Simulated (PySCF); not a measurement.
C$_{4}$H$_{14}$AlN, triplet, at a GFN2-xTB geometry (such geometries of metal compounds can be far from the true shape) (a higher spin typed on purpose: for a closed-shell molecule this is an excited state); DF-WB97X/6-31G* (PySCF).

The PySCF input:
```python
from pyscf import gto, scf, dft

mol = gto.M(
    atom='''
Al    1.265225   -0.097680    1.350691
H     0.962691   -1.683637    1.248548
H     2.765998   -0.444134    0.621534
H     2.335810    1.114305    0.531482
C    -1.983199   -0.400321    0.867847
C    -1.165899   -0.699061   -0.377841
N     0.032661    0.132665   -0.482539
C     0.851029   -0.353100   -1.580086
C    -0.311103    1.527713   -0.698752
H    -1.301457   -0.367831    1.724639
H    -2.509036    0.548486    0.795599
H    -2.716320   -1.187008    1.024064
H    -0.822742   -1.734132   -0.321021
H    -1.784767   -0.587761   -1.282144
H     1.194612   -1.358632   -1.340033
H     1.723953    0.286861   -1.689805
H     0.297358   -0.374786   -2.525899
H    -0.926758    1.661264   -1.595918
H    -0.847407    1.912030    0.167110
H     0.606544    2.104780   -0.806377
''',
    basis='6-31g*',
    charge=0,
    spin=2,
    verbose=4,
)

mf = dft.UKS(mol)
mf.xc = 'wb97x'
mf.grids.level = 2
mf = mf.density_fit(auxbasis='def2-universal-jkfit')
mf.kernel()
mf.analyze()
```

It wrote (shortened):

```
PySCF version 2.14.0

[INPUT] verbose = 4
[INPUT] num. atoms = 20
[INPUT] num. electrons = 58
[INPUT] charge = 0
[INPUT] spin (= nelec alpha-beta = 2S) = 2
[INPUT] symmetry False subgroup None
[INPUT] Mole.unit = angstrom
[INPUT] Symbol           X                Y                Z      unit          X                Y                Z       unit  Magmom
[...]
nuclear repulsion = 328.372143838097
number of shells = 66
number of NR pGTOs = 242
number of NR cGTOs = 116
basis = 6-31g*
ecp = {}

******** <class 'pyscf.df.df_jk.DFUKS'> ********
method = DFUKS
initial guess = minao
damping factor = 0
level_shift factor = 0
DIIS = <class 'pyscf.scf.diis.CDIIS'>
diis_start_cycle = 1
diis_space = 8
diis_damp = 0
SCF conv_tol = 1e-09
SCF conv_tol_grad = None
SCF max_cycles = 50
direct_scf = False
number electrons alpha = 30  beta = 28
XC library pyscf.dft.libxc version 7.1.2
    S. Lehtola, C. Steigemann, M. J. T. Oliveira, and M. A. L. Marques,  SoftwareX 7, 1–5 (2018)
XC functionals = wb97x
    J.-D. Chai and M. Head-Gordon,  J. Chem. Phys. 128, 084106 (2008)
radial grids:
    Treutler-Ahlrichs [JCP 102, 346 (1995); DOI:10.1063/1.469408] (M4) radial grids

becke partition: Becke, JCP 88, 2547 (1988); DOI:10.1063/1.454033
pruning grids: <function nwchem_prune>
grids dens level: 2
symmetrized grids: False
atomic radii adjust function: <function treutler_atomic_radii_adjust>
small_rho_cutoff = 0
Set gradient conv threshold to 3.16228e-05
tot grids = 142928
******** <class 'pyscf.df.df.DF'> ********
auxbasis = def2-universal-jkfit
Create RSH-DF object <pyscf.df.df.DF object> for omega=0.3
******** <class 'pyscf.df.df.DF'> ********
auxbasis = auxmol.basis = def2-universal-jkfit
init E= -458.382623545286

cycle= 1 E= -457.752794956869  delta_E= 0.63  |g|= 0.196  |ddm|= 2.59
cycle= 2 E= -457.781741389226  delta_E= -0.0289  |g|=  0.1  |ddm|= 0.387
cycle= 3 E= -457.786616921981  delta_E= -0.00488  |g|= 0.0443  |ddm|= 0.119
cycle= 4 E= -457.787954672305  delta_E= -0.00134  |g|= 0.0134  |ddm|= 0.0693
cycle= 5 E= -457.788118366049  delta_E= -0.000164  |g|= 0.00442  |ddm|= 0.0255
cycle= 6 E= -457.788163720626  delta_E= -4.54e-05  |g|= 0.00184  |ddm|= 0.0173
cycle= 7 E= -457.788173897148  delta_E= -1.02e-05  |g|= 0.000745  |ddm|= 0.00864
cycle= 8 E= -457.788176050454  delta_E= -2.15e-06  |g|= 0.000257  |ddm|= 0.00465
cycle= 9 E= -457.788176303965  delta_E= -2.54e-07  |g|= 0.000109  |ddm|= 0.00165
cycle= 10 E= -457.788176336084  delta_E= -3.21e-08  |g|= 5.54e-05  |ddm|= 0.000457
cycle= 11 E= -457.788176347423  delta_E= -1.13e-08  |g|= 2.57e-05  |ddm|= 0.00028
cycle= 12 E= -457.788176350546  delta_E= -3.12e-09  |g|= 8.79e-06  |ddm|= 0.000186
cycle= 13 E= -457.788176350854  delta_E= -3.08e-10  |g|= 3.39e-06  |ddm|= 6.09e-05
Extra cycle  E= -457.788176350874  delta_E= -1.99e-11  |g|= 2.3e-06  |ddm|= 9.6e-06
converged SCF energy = -457.788176350874  <S^2> = 2.0071424  2S+1 = 3.0047578
**** SCF Summaries ****
Total Energy =                        -457.788176350874267
Nuclear Repulsion Energy =             328.372143838096633
One-electron Energy =                -1276.788179364495136
Two-electron Energy =                  490.627859175524293
Two-electron Coulomb Energy =          543.061656401643745
DFT Exchange-Correlation Energy =      -52.433797226119431
**** MO energy ****
                             alpha | beta                alpha | beta
[...]
To work with the spin densities directly, `use mulliken_meta_spin()` only printing them here.

 ** Mulliken spin pop alpha/beta on meta-lowdin orthogonal AOs **
 ** Mulliken Spin Density (per AO)  **
spin_pop of  0 Al 1s        0.00000
spin_pop of  0 Al 2s        0.00008
spin_pop of  0 Al 3s        0.26059
spin_pop of  0 Al 4s        0.00115
spin_pop of  0 Al 2px      -0.00001
spin_pop of  0 Al 2py       0.00000
spin_pop of  0 Al 2pz       0.00001
spin_pop of  0 Al 3px       0.04489
spin_pop of  0 Al 3py       0.16973
spin_pop of  0 Al 3pz       0.40836
spin_pop of  0 Al 4px       0.00103
[...]
spin_pop of  7 C 1s       -0.00000
spin_pop of  7 C 2s        0.00262
spin_pop of  7 C 3s        0.00014
spin_pop of  7 C 2px       0.00065
spin_pop of  7 C 2py       0.00086
spin_pop of  7 C 2pz      -0.00022
spin_pop of  7 C 3px       0.00010
spin_pop of  7 C 3py      -0.00000
spin_pop of  7 C 3pz       0.00003
spin_pop of  7 C 3dxy      0.00000
spin_pop of  7 C 3dyz      0.00000
spin_pop of  7 C 3dz^2     0.00006
spin_pop of  7 C 3dxz      0.00002
spin_pop of  7 C 3dx2-y2    0.00001
spin_pop of  8 C 1s       -0.00000
spin_pop of  8 C 2s        0.00159
spin_pop of  8 C 3s        0.00002
spin_pop of  8 C 2px       0.00389
spin_pop of  8 C 2py       0.00221
spin_pop of  8 C 2pz       0.00178
spin_pop of  8 C 3px       0.00004
spin_pop of  8 C 3py       0.00003
spin_pop of  8 C 3pz       0.00008
spin_pop of  8 C 3dxy      0.00002
spin_pop of  8 C 3dyz      0.00002
spin_pop of  8 C 3dz^2     0.00001
spin_pop of  8 C 3dxz      0.00002
spin_pop of  8 C 3dx2-y2   -0.00000
spin_pop of  9 H 1s       -0.00412
spin_pop of  9 H 2s        0.00027
spin_pop of  10 H 1s       -0.00053
spin_pop of  10 H 2s        0.00001
spin_pop of  11 H 1s        0.00009
spin_pop of  11 H 2s        0.00002
spin_pop of  12 H 1s       -0.00065
spin_pop of  12 H 2s        0.00028
spin_pop of  13 H 1s        0.00202
spin_pop of  13 H 2s        0.00003
spin_pop of  14 H 1s       -0.00010
spin_pop of  14 H 2s        0.00026
spin_pop of  15 H 1s       -0.00025
spin_pop of  15 H 2s        0.00013
spin_pop of  16 H 1s        0.00473
spin_pop of  16 H 2s        0.00003
spin_pop of  17 H 1s       -0.00056
spin_pop of  17 H 2s        0.00000
spin_pop of  18 H 1s       -0.00145
spin_pop of  18 H 2s        0.00025
spin_pop of  19 H 1s       -0.00227
spin_pop of  19 H 2s        0.00097
 ** Mulliken Spin Density (per atom)  **
spin density of  0 Al =      0.89861
spin density of  1 H =      0.14449
spin density of  2 H =      0.44611
spin density of  3 H =      0.46034
spin density of  4 C =      0.01637
spin density of  5 C =      0.00142
spin density of  6 N =      0.01954
spin density of  7 C =      0.00426
spin density of  8 C =      0.00970
spin density of  9 H =     -0.00386
spin density of  10 H =     -0.00052
spin density of  11 H =      0.00010
spin density of  12 H =     -0.00037
spin density of  13 H =      0.00205
spin density of  14 H =      0.00016
spin density of  15 H =     -0.00013
spin density of  16 H =      0.00475
spin density of  17 H =     -0.00055
spin density of  18 H =     -0.00120
spin density of  19 H =     -0.00130
 ** Mulliken pop alpha/beta on meta-lowdin orthogonal AOs **
 ** Mulliken pop       alpha | beta **
In total            30.00000 | 28.00000
 ** Mulliken atomic charges   ( Nelec_alpha | Nelec_beta ) **
charge of  0Al =      0.04193  (     6.92834      6.02973 )
charge of  1H =     -0.19178  (     0.66814      0.52365 )
charge of  2H =     -0.03746  (     0.74179      0.29568 )
charge of  3H =     -0.11565  (     0.78800      0.32765 )
charge of  4C =     -0.30687  (     3.16162      3.14525 )
charge of  5C =     -0.08660  (     3.04401      3.04259 )
charge of  6N =     -0.10164  (     3.56059      3.54105 )
charge of  7C =     -0.21574  (     3.11000      3.10574 )
charge of  8C =     -0.21570  (     3.11270      3.10300 )
charge of  9H =      0.12067  (     0.43773      0.44159 )
charge of  10H =      0.10229  (     0.44860      0.44912 )
charge of  11H =      0.11819  (     0.44095      0.44085 )
charge of  12H =      0.11972  (     0.43996      0.44033 )
charge of  13H =      0.08774  (     0.45715      0.45510 )
charge of  14H =      0.12594  (     0.43711      0.43695 )
charge of  15H =      0.12324  (     0.43832      0.43844 )
charge of  16H =      0.09680  (     0.45398      0.44922 )
charge of  17H =      0.09510  (     0.45217      0.45273 )
charge of  18H =      0.11588  (     0.44146      0.44266 )
charge of  19H =      0.12395  (     0.43738      0.43867 )
Dipole moment(X, Y, Z, Debye): -3.26936,  0.90796, -3.50823
```
